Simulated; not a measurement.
Band structure of Ti₃Sn (P1, 4 atoms in the cell).

```xyz
4
Lattice="4.1569 0.0000 0.0000 0.0000 4.1569 0.0000 0.0000 0.0000 4.1569" Properties=species:S:1:pos:R:3 pbc="T T T"
Ti     2.0511     2.0538     0.0110
Ti     0.0073     2.0717     2.0258
Ti     2.1370     0.0605     2.1238
Sn    -0.0385    -0.0290    -0.0036
```

Method: PBEsol, PAW files made with PBE (plane waves).

Settings: basis.ecutwfc = 30.9 Ry; kpoints.mp_grid.grid = 5 5 5; hamiltonian.xc = pbesol; hamiltonian.pseudopotentials = {kind: paw} (the program's default PAW files); scf.occupations.method = fermi_dirac; scf.occupations.width = 0.01 Ry; kpoints.band_path.npoints = 8.

The starting cell comes from a database of computed structures (which also holds hypothetical and non-ambient phases and stackings), without a prior relaxation at this level. Its atoms were displaced at random from the sites of space group no. 221. Spin polarisation is off.

Levels in eV from the Fermi level, bands 22 to 29:
| point | 22 | 23 | 24 | 25 | 26 | 27 | 28 | 29 |
|---|---|---|---|---|---|---|---|---|
| Γ | -1.10 | -1.09 | -1.08 | -0.38 | -0.37 | -0.35 | 1.54 | 1.54 |
| X | -1.87 | -0.69 | -0.47 | 0.35 | 0.39 | 0.59 | 0.83 | 1.59 |
| M | -1.58 | -0.45 | -0.33 | -0.31 | 0.54 | 0.55 | 1.26 | 1.37 |
| R | -1.95 | -1.94 | -1.90 | 0.47 | 0.51 | 0.54 | 0.64 | 1.57 |

Bands cross the Fermi level along this path, so the cell is metallic at this level.

Keys are those of the program.
